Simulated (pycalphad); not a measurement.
An equivalent pycalphad script:

```python
from pycalphad import Database, equilibrium, calculate, variables as v
import numpy as np
db = Database('COST507.tdb')
comps = ['ZN', 'CU', 'VA']
phases = ['BCC_B2', 'CUZN_GAMMA', 'FCC_A1', 'HCP_A3', 'HCP_ZN', 'LIQUID']
eq = equilibrium(db, comps, phases, {v.X('CU'): 0.086, v.T: np.arange(850, 299, -25), v.P: 101325, v.N: 1}, output=['HM', 'SM'])
```

All values are pycalphad results on the COST 507 light-alloy database (1999) (1 atm), not direct measurements. These are 1990s assessments: newer ones move some temperatures and phases. Phase fractions are per mole of atoms. Diffusion is slow at the low end, where real alloys seldom reach equilibrium.

Results at three of the temperatures:

```
T = 625.00 K, P = 101325 Pa, N = 1 mol of atoms
G = -32788 J/mol, H = 6515 J/mol, S = 62.88 J/(mol K)  (SER reference)
chemical potentials (J/mol): Zn -29665, Cu -65983
phase             fraction      x(Zn)      x(Cu)
HCP_A3              0.6174     0.8697     0.1303
HCP_ZN              0.3826     0.9855     0.0145
```

```
T = 400.00 K, P = 101325 Pa, N = 1 mol of atoms
G = -19958 J/mol, H = 217 J/mol, S = 50.44 J/(mol K)  (SER reference)
chemical potentials (J/mol): Zn -17066, Cu -50692
phase             fraction      x(Zn)      x(Cu)
HCP_A3              0.5762     0.8531     0.1469
HCP_ZN              0.4238     0.9968     0.0032
```

```
T = 375.00 K, P = 101325 Pa, N = 1 mol of atoms
G = -18718 J/mol, H = -446 J/mol, S = 48.72 J/(mol K)  (SER reference)
chemical potentials (J/mol): Zn -15853, Cu -49165
phase             fraction      x(Zn)      x(Cu)
HCP_A3              0.5707     0.8511     0.1489
HCP_ZN              0.4293     0.9976     0.0024
```

Changes of the phase set, refined by bisection:

```json
[
 {"T (°C)": "563.5", "phases above": "liquid", "phases below": "hcp + liquid"},
 {"T (°C)": "421.3", "phases above": "hcp + liquid", "phases below": "hcp + hcp (Zn)"}
]
```

HCP_A3 is hcp; HCP_ZN is hcp (Zn). In Cu-Zn the hcp model also describes the ε phase near CuZn₄.
